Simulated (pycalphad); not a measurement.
All values are pycalphad results on the COST 507 light-alloy database (1999) (1 atm), not direct measurements. These are 1990s assessments: newer ones move some temperatures and phases. Kinetics are ignored, which matters at the lower temperatures.

Mn-6.763Fe (wt.%): equilibrium cooling sequence

```json
[
 {"T (K)": "1510.4", "phases above": "liquid", "phases below": "bcc + liquid"},
 {"T (K)": "1510.1", "phases above": "bcc + liquid", "phases below": "bcc"},
 {"T (K)": "1469.3", "phases above": "bcc", "phases below": "bcc + fcc"},
 {"T (K)": "1465.1", "phases above": "bcc + fcc", "phases below": "fcc"},
 {"T (K)": "1409.2", "phases above": "fcc", "phases below": "β-Mn + fcc"},
 {"T (K)": "1407.1", "phases above": "β-Mn + fcc", "phases below": "β-Mn"},
 {"T (K)": "991.5", "phases above": "β-Mn", "phases below": "α-Mn + β-Mn"},
 {"T (K)": "991.2", "phases above": "α-Mn + β-Mn", "phases below": "α-Mn"}
]
```

Changes were sought between steps of 75 K, so a narrower field can be missed.
